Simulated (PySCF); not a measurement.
H₂I₂Si, charge -1, multiplicity 2. Atoms are numbered in the order given.

```xyz
5

Si     0.0000     0.0000     0.4384
I      2.6696     0.0000    -0.0833
I     -2.6696     0.0000    -0.0833
H      0.0000    -1.1975     1.3465
H      0.0000     1.1975     1.3465
```
Charge -1, spin multiplicity 2.

Geometry optimised at PBE0-D3(BJ)/def2-SVPD. The multiplicity is an assumed one; other spin states were not compared. The isomer is the one that the SMILES or the coordinates give; other isomers of the formula were not compared. The def2 effective core potentials stand for the cores of I; spin–orbit coupling is left out.

These are PBE0-D3(BJ)/def2-SVPD run with PySCF 2.14.0 values and carry that method's errors.

Frequencies are harmonic and unscaled.

```csv
mode,ν (cm⁻¹),IR (km/mol),moving atoms (share of kinetic energy)
1,78,0.2,"I 65 %, Si 33 %"
2,139,0.0,"Si 50 %, I 46 %"
3,171,0.1,"H 55 %, Si 42 %"
4,231,262.7,"Si 85 %, I 11 %"
5,702,0.0,H 100 %
6,753,357.6,H 95 %
7,875,40.6,H 95 %
8,2145,66.1,H 98 %
9,2173,107.8,H 95 %
```
